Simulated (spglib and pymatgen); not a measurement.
Simulated powder pattern, Cu Kα1, λ = 1.54056 Å (kinematic, ideal powder, no thermal factors, no anomalous dispersion; the 14 strongest lines at most, above 1 %, up to 2θ = 90°):

```csv
2θ (°),I/Imax (%)
15.78,17
16.62,4.8
22.39,23
22.99,100
26.45,15
28.01,17
35.73,33
35.75,6.2
41.88,11
45.70,3.9
48.62,12
57.90,4.8
64.17,8.8
82.29,5.1
```

Q: To which candidate does the pattern belong?
A) BeH8SO8, I-4c2 (No. 120), a = b = 7.9350 Å, c = 10.6615 Å, α = β = γ = 90.00°
B) BePH3O5, Pna2₁ (No. 33), a = 8.7052 Å, b = 8.9483 Å, c = 5.1685 Å, α = β = γ = 90.00°
C) NdHSO5, P2₁/c (No. 14), a = 4.4801 Å, b = 12.4458 Å, c = 7.0322 Å, α = γ = 90.00°, β = 111.36°
D) BeH2SeO4, P2₁2₁2₁ (No. 19), a = 5.7181 Å, b = 7.6283 Å, c = 7.9524 Å, α = β = γ = 90.00°

A: A, BeH8SO8, I-4c2 (No. 120), a = b = 7.9350 Å, c = 10.6615 Å, α = β = γ = 90.00°

Other candidates: NdHSO5, DFT-relaxed, Materials Project mp-23831; BePH3O5, DFT-relaxed, Materials Project mp-697592; BeH2SeO4, DFT-relaxed, Materials Project mp-757836.

Structure: Materials Project mp-23996, relaxed with DFT. Analysis: spglib and pymatgen, 0.01 Å.
